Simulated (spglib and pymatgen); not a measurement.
Simulated powder pattern, Cu Kα1, λ = 1.54056 Å (kinematic, ideal powder, no thermal factors, no anomalous dispersion; the 14 strongest lines at most, above 1 %, up to 2θ = 90°):

```csv
2θ (°),I/Imax (%)
20.75,14
22.86,7.7
30.54,100
30.85,40
31.25,18
32.14,12
32.96,21
46.05,23
46.70,18
51.31,20
57.36,13
60.18,17
62.35,13
83.45,8.6
```

### Question
To which candidate does the pattern belong?
A. Tb4Ga12Pd, Im-3m (No. 229), a = b = c = 8.5793 Å, α = β = γ = 90.00°
B. Tb3GaO6, Cmc2₁ (No. 36), a = 8.8789 Å, b = 11.1301 Å, c = 5.4308 Å, α = β = γ = 90.00°
C. TbMnO3, Pnma (No. 62), a = 5.6350 Å, b = 7.5673 Å, c = 5.2712 Å, α = β = γ = 90.00°
D. Tb6GaNi2, Immm (No. 71), a = 9.3155 Å, b = 9.5709 Å, c = 10.0040 Å, α = β = γ = 90.00°

### Answer
B, Tb3GaO6, Cmc2₁ (No. 36), a = 8.8789 Å, b = 11.1301 Å, c = 5.4308 Å, α = β = γ = 90.00°

Other candidates: TbMnO3, DFT-relaxed, Materials Project mp-22055; Tb4Ga12Pd, DFT-relaxed, Materials Project mp-571331; Tb6GaNi2, DFT-relaxed, Materials Project mp-1188114.

Coordinates from mp-31112 of the Materials Project (computed, not measured). Analysis: spglib and pymatgen, 0.01 Å.
